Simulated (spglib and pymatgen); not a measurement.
Simulated powder pattern, Fe Kα, λ = 1.93735 Å (kinematic, ideal powder, no thermal factors, no anomalous dispersion; the 14 strongest lines at most, above 1 %, up to 2θ = 90°):

```
2θ (°)  I/Imax (%)
------  ----------
31.69          100
39.44           59
39.48           38
44.07           24
48.00           12
48.84           32
51.45           68
51.48           43
55.29           30
59.40           42
66.19           20
79.87           18
79.90           12
86.46           15
```

Task: Which structure gives this pattern?
A) ErB4Os, Pbam (No. 55), a = 5.9297 Å, b = 11.4714 Å, c = 3.5478 Å, α = β = γ = 90.00°
B) Sm(BOs)4, P4₂/n, origin choice 1 (No. 86), a = b = 7.5944 Å, c = 4.0188 Å, α = β = γ = 90.00°
C) Eu(BOs)4, P4₂/n, origin choice 1 (No. 86), a = b = 7.5866 Å, c = 4.0356 Å, α = β = γ = 90.00°
D) Pr(BOs)4, P4₂/n, origin choice 1 (No. 86), a = b = 7.6302 Å, c = 4.0092 Å, α = β = γ = 90.00°

Result: A, ErB4Os, Pbam (No. 55), a = 5.9297 Å, b = 11.4714 Å, c = 3.5478 Å, α = β = γ = 90.00°

Other candidates: Sm(BOs)4, DFT-relaxed, Materials Project mp-1189226; Eu(BOs)4, DFT-relaxed, Materials Project mp-1189309; Pr(BOs)4, DFT-relaxed, Materials Project mp-1188588.

Structure: Materials Project mp-1191929, relaxed with DFT. Worked out with spglib and pymatgen to 0.01 Å.
